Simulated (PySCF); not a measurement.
Gas-phase reaction: SiCl + HCl = SiHCl2

Computed with PySCF and rigid-rotor harmonic-oscillator thermochemistry at 1 bar. † marks an energy on the PBE0/def2-TZVP geometry and frequencies; other levels use their own. MP2 and CCSD(T) freeze the core. 6-31G* has spherical d functions here. Open shells (unrestricted): SiCl (multiplicity 2, electronic degeneracy 4), SiHCl2 (multiplicity 2); the rest are closed-shell singlets. Spin-orbit splitting is ignored; it lowers the true energy and changes the entropy of SiCl. SiHCl2: computed as isolated molecules; such fragments, hydroxides, amides, oligomers or adducts are transient or little studied in the gas. MP2 isn't extrapolated to the basis-set limit; its ΔH°(298 K) is -202.7 kJ in def2-SVP and -217.5 kJ in def2-TZVPP. CCSD(T) isn't extrapolated to the basis-set limit; its ΔH°(298 K) is -181.2 kJ in def2-SVP and -195.6 kJ in def2-TZVPP. The harmonic model lacks anharmonicity and excited electronic states, which grow with temperature; levels with a mode under 35 cm⁻¹ are left out.

ΔH° and ΔS° at 298 K: CCSD(T)/def2-SVP† -181 kJ, -129 J/K; HF/6-31G* -193 kJ, -131 J/K; M06-2X/def2-TZVP† -216 kJ, -129 J/K; MP2/def2-SVP† -203 kJ, -129 J/K.

With the heat capacities included, give log10 K (1 bar) at 500, 1000, 1400, 1800, 2000 K from CCSD(T)/def2-SVP†, HF/6-31G*, M06-2X/def2-TZVP†, MP2/def2-SVP†.


```tsv
T (K)	CCSD(T)/def2-SVP†	HF/6-31G*	M06-2X/def2-TZVP†	MP2/def2-SVP†
500	12.2	13.4	15.8	14.4
1000	2.8	3.3	4.6	3.9
1400	0.1	0.4	1.4	0.9
1800	-1.3	-1.1	-0.3	-0.7
2000	-1.8	-1.6	-0.9	-1.2
```
